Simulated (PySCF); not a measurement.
Gas-phase reaction: CdF2 + CF2 ⇌ Cd + CF4

Energies from PySCF, thermal terms from the rigid-rotor harmonic-oscillator model, ideal gas at 1 bar. † marks an energy on the PBE0/def2-TZVP geometry and frequencies; other levels use their own. MP2 and CCSD(T) freeze the core. All species are closed-shell singlets. B3LYP is the form with VWN-RPA correlation. Cd: scalar-relativistic def2 core potential, no spin-orbit coupling. MP2 isn't extrapolated to the basis-set limit; its ΔH°(298 K) is -296.8 kJ in def2-SVP and -271.9 kJ in def2-TZVPP. CCSD(T) isn't extrapolated to the basis-set limit; its ΔH°(298 K) is -283.3 kJ in def2-SVP and -252.0 kJ in def2-TZVPP. The harmonic model lacks anharmonicity and excited electronic states, which grow with temperature; levels with a mode under 35 cm⁻¹ are left out.

| level | ΔE electronic, kJ | ΔH°(298 K), kJ | ΔS°(298 K), J/K | ΔG°(2000 K), kJ |
|---|---|---|---|---|
| B3LYP/def2-TZVP† | -266 | -252 | -75 | -100 |
| BLYP/def2-TZVP† | -240 | -226 | -75 | -74 |
| CCSD(T)/def2-SVP† | -297 | -283 | -75 | -131 |
| HF/def2-TZVP† | -264 | -251 | -75 | -98 |
| MP2/def2-TZVPP† | -285 | -272 | -75 | -120 |
| PBE/def2-SVP | -317 | -304 | -74 | -155 |
| PBE/def2-TZVP† | -266 | -252 | -75 | -100 |
| r2SCAN/def2-TZVP† | -264 | -251 | -75 | -99 |
| LDA/def2-TZVP† | -329 | -316 | -75 | -163 |
| ωB97M-V/def2-TZVP† | -249 | -236 | -75 | -83 |
ΔH° is lowest at LDA/def2-TZVP† and highest at BLYP/def2-TZVP†. No reference value is set beside these.
